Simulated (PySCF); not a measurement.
Gas-phase reaction: 2 In(CH3)3.NH3 + 3 C4H10 (isobutane) ⇌ 2 In(CH3)3 + 5 C2H6 + 2 CH2NH

Energies from PySCF, thermal terms from the rigid-rotor harmonic-oscillator model, ideal gas at 1 bar. † marks an energy on the PBE0/def2-TZVP geometry and frequencies. MP2 and CCSD(T) freeze the core. All species are closed-shell singlets. B3LYP is the form with VWN-RPA correlation. In: scalar-relativistic def2 core potential, no spin-orbit coupling. Adducts (In(CH3)3.NH3) have no counterpoise correction, and HF, PBE, BLYP, B3LYP and PBE0 lack dispersion. Methyl groups turn as free rotors in In(CH3)3. In(CH3)3.NH3, CH2NH: computed as isolated molecules; such fragments, hydroxides, amides, oligomers or adducts are transient or little studied in the gas. MP2 isn't extrapolated to the basis-set limit; its ΔH°(298 K) is 410.6 kJ in def2-SVP and 399.6 kJ in def2-TZVPP. CCSD(T) isn't extrapolated to the basis-set limit. The harmonic model lacks anharmonicity and excited electronic states, which grow with temperature; levels with a mode under 35 cm⁻¹ are left out. Internal rotation in C4H10 (isobutane), C2H6 is treated as a harmonic vibration of one conformer, which makes the entropy rough. Soft modes under 120 cm⁻¹ make the harmonic entropy rough for In(CH3)3.NH3, In(CH3)3.

```csv
level,"ΔE electronic, kJ","ΔH°(298 K), kJ","ΔS°(298 K), J/K","ΔG°(1600 K), kJ"
B3LYP/def2-TZVP†,294,253,540,-497
BLYP/def2-TZVP†,237,196,540,-554
CCSD(T)/def2-SVP†,415,374,540,-376
MP2/def2-SVP†,452,411,540,-340
r2SCAN/def2-TZVP†,400,358,540,-392
LDA/def2-TZVP†,528,487,540,-263
ωB97X-V/def2-TZVP†,412,371,540,-380
```
ΔH° is lowest at BLYP/def2-TZVP† and highest at LDA/def2-TZVP†. No reference value is set beside these.
